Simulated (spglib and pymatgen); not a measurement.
## AlPt3 in P4/mbm

Space group P4/mbm (No. 127); a = 5.4824 Å, b = 5.4824 Å, c = 7.8565 Å, α = 90.00°, β = 90.00°, γ = 90.00°

| atom | site | symmetry | x | y | z |
|---|---|---|---|---|---|
| Al | 4f | 2.mm | 0.0000 | 0.5000 | 0.2362 |
| Pt | 4g | m.2m | 0.2629 | 0.2371 | 0.0000 |
| Pt | 4e | 4.. | 0.0000 | 0.0000 | 0.2540 |
| Pt | 4h | m.2m | 0.1901 | 0.3099 | 0.5000 |

Question: List all atoms of the conventional cell.

Answer: 16 atoms, in fractional coordinates:

| atom | x | y | z |
|---|---|---|---|
| Al | 0.0000 | 0.5000 | 0.2362 |
| Al | 0.0000 | 0.5000 | 0.7638 |
| Al | 0.5000 | 0.0000 | 0.2362 |
| Al | 0.5000 | 0.0000 | 0.7638 |
| Pt | 0.2371 | 0.7371 | 0.0000 |
| Pt | 0.2629 | 0.2371 | 0.0000 |
| Pt | 0.7371 | 0.7629 | 0.0000 |
| Pt | 0.7629 | 0.2629 | 0.0000 |
| Pt | 0.0000 | 0.0000 | 0.2540 |
| Pt | 0.0000 | 0.0000 | 0.7460 |
| Pt | 0.5000 | 0.5000 | 0.2540 |
| Pt | 0.5000 | 0.5000 | 0.7460 |
| Pt | 0.1901 | 0.3099 | 0.5000 |
| Pt | 0.3099 | 0.8099 | 0.5000 |
| Pt | 0.6901 | 0.1901 | 0.5000 |
| Pt | 0.8099 | 0.6901 | 0.5000 |

Coordinates from mp-607111 of the Materials Project (computed, not measured). Worked out with spglib and pymatgen to 0.01 Å.
